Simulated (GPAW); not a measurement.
# Convergence series on AgCl (Fm-3m, 2 atoms in the cell)

```
CELL_PARAMETERS angstrom
      0.00000     2.75631     2.75631
      2.75631     0.00000     2.75631
      2.75631     2.75631     0.00000
ATOMIC_POSITIONS crystal
  Ag 0.00000 0.00000 0.00000
  Cl 0.50000 0.50000 0.50000
```

Level of theory: LDA (Perdew-Wang 92), GPAW PAW datasets LDA (gpaw-data 1.0.1) (plane waves; GPAW).

The starting cell comes from a database of computed structures (which also holds hypothetical and non-ambient phases and stackings), without a prior relaxation at this level. Its lattice was rescaled by a random factor within 2.5 % of one. In the base run, with a pressure of about -5 GPa the cell is away from its equilibrium volume at this level. Another mesh or the band path of this cell gives a smaller gap, so this value is not converged in the mesh.

Held fixed: mode = pw; ecut = 550 eV; xc = LDA; mesh shift (steps) = 0.5 0.5 0.5; occupations.name = fermi-dirac; occupations.width = 0.02 eV; nbands = -4; convergence.forces = 0.001 eV/Å; convergence.bands = -2; symmetry.symmorphic = false; symmetry.tolerance = 0.0005; maxiter = 150.

ΔF is the free energy per atom less that of the last row (16 16 16).

| kpts | ΔF (meV/atom) | pressure (GPa) | gap on the mesh (eV) | k-points | plane waves | rough core time (s) |
|---|---|---|---|---|---|---|
| 1 1 1 | 1182.3 | 19.37 | – | 1 | 1224 | 5 |
| 2 2 2 | 16.2 | -4.82 | – | 2 | 1227 | 5 |
| 3 3 3 | 0.25 | -4.79 | 1.797 | 6 | 1239 | 8 |
| 4 4 4 | 0.03 | -4.80 | 1.594 | 10 | 1242 | 10 |
| 5 5 5 | 0.01 | -4.81 | 1.116 | 19 | 1242 | 20 |
| 6 6 6 | 0.00 | -4.80 | 1.080 | 28 | 1243 | 30 |
| 7 7 7 | -0.01 | -4.80 | 0.880 | 44 | 1244 | 30 |
| 8 8 8 | 0.00 | -4.81 | 0.879 | 60 | 1243 | 40 |
| 10 10 10 | 0.00 | -4.81 | 0.781 | 110 | 1243 | 100 |
| 11 11 11 | 0.00 | -4.81 | 0.717 | 146 | 1244 | 100 |
| 14 14 14 | 0.00 | -4.81 | 0.693 | 280 | 1243 | 300 |
| 16 16 16 | 0.00 | -4.81 | 0.671 | 408 | 1244 | 500 |

Energy within 1 meV/atom of the last row: from kpts = 3 3 3 on; the one before it is off by 16 meV/atom.

Gaps are taken between levels on the mesh.
